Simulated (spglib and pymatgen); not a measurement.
Ti4O7: triclinic, a = 5.5941 Å, b = 6.9128 Å, c = 7.1227 Å, α = 64.27°, β = 71.19°, γ = 75.31°.

Problem. Compute d for (-1 2 2) and (1 3 -1) and their interplanar angle.

Solution. d(-1 2 2) = 2.178 Å, d(1 3 -1) = 1.693 Å, angle between normals 87.6°; both lie in the zone [-8 1 -5].

Problem. Give the spacings of the planes (1 1 -2) and (013) and the angle between them.

Solution. d(1 1 -2) = 2.096 Å, d(013) = 2.244 Å, angle between normals 141.0°; both lie in the zone [5 -3 1].

Problem. Compute d for (101) and (3 1 -2) and their interplanar angle.

Solution. d(101) = 4.602 Å, d(3 1 -2) = 1.335 Å, angle between normals 77.3°; both lie in the zone [-1 5 1].

The structure is the DFT-relaxed one (GGA, GGA+U or r2SCAN) of Materials Project entry mp-12205. By spglib and pymatgen, symprec 0.01 Å.
